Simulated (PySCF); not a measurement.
Gas-phase reaction: 2 SiHCl2 + H2 = 2 SiH2Cl2

Energies from PySCF, thermal terms from the rigid-rotor harmonic-oscillator model, ideal gas at 1 bar. † marks an energy on the PBE0/def2-TZVP geometry and frequencies; other levels use their own. CCSD(T) freezes the core. 6-31G* has spherical d functions here. Open shells (unrestricted): SiHCl2 (multiplicity 2); the rest are closed-shell singlets. B3LYP is the form with VWN-RPA correlation. SiHCl2: computed as isolated molecules; such fragments, hydroxides, amides, oligomers or adducts are transient or little studied in the gas. CCSD(T) isn't extrapolated to the basis-set limit.

M06-2X/def2-TZVP† gives ΔH°(298 K) = -314 kJ.

**Question.** What do CCSD(T)/def2-SVP†, B3LYP/6-31G*, LDA/def2-TZVP† give?

**Answer.** CCSD(T)/def2-SVP†: -331 kJ; B3LYP/6-31G*: -303 kJ; LDA/def2-TZVP†: -333 kJ. For scale, ΔH°(298 K) is -314 kJ at this level, -340 kJ at ωB97M-V/def2-TZVP†, and runs from -415 to -281 kJ over the 20 levels computed.
